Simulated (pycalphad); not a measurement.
All values are pycalphad results on the COST 507 light-alloy database (1999) (1 atm), not direct measurements. The database dates from 1999; later assessments differ in places, in temperatures and in the compounds included. Phase fractions are per mole of atoms.

### Question
Give the equilibrium state of Ta-0.04335Al (wt.%) at 550 K.

### Answer
bcc, fraction 0.994, with 0.02 Al wt.%; SIGMA, fraction 0.006, with 5.1 Al wt.%.

Database names, with the compositions (at.%) that they take in these runs: SIGMA: Ta 73 Al 27.
